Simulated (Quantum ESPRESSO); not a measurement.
Field gradients of Cs2TlInF6 from PBE PAW (JTH datasets; density from pw.x of a modified build of Quantum ESPRESSO, gradients reconstructed from it by a script), 22.5 Ha, k-mesh 4×4×4 through Γ:

```xyz
10
Lattice="0.0000 4.8211 4.8211 4.8211 0.0000 4.8211 4.8211 4.8211 0.0000" Properties=species:S:1:pos:R:3 pbc="T T T"
Cs     7.2317     7.2317     7.2317
Cs     2.4106     2.4106     2.4106
Tl     0.0000     0.0000     0.0000
In     4.8211     4.8211     4.8211
F      2.7031     4.8211     4.8211
F      6.9392     4.8211     4.8211
F      4.8211     2.7031     4.8211
F      4.8211     6.9392     4.8211
F      4.8211     4.8211     2.7031
F      4.8211     4.8211     6.9392
```
The cell comes from the Materials Project (a computed structure). It is Cs2TlInF6 in Fm-3m; whether this form has been observed was not checked. Stability against distortions was not tested.

Vzz is the sum of three terms, each taken along its main axis: the smooth valence density, the ions (nucleus and frozen core) with the augmentation charges of all other spheres, and the all-electron minus smooth density in the atom's own sphere. The split hangs on the datasets.  Cores are frozen. Against all-electron runs on small test molecules, this scheme's |Vzz| missed by −6 to +4 % (−29 % in KF) on F.

| site | smooth valence density | ions and other spheres | own sphere | Vzz (a.u.) |
|---|---|---|---|---|
| F (atoms 5, 6, 7, 8, 9, 10) | -0.140 | 0.296 | … | … |

Question: Complete the blanks.

Answer: 
- F (atoms 5, 6, 7, 8, 9, 10), own sphere: 0.720
- F (atoms 5, 6, 7, 8, 9, 10), Vzz (a.u.): 0.876
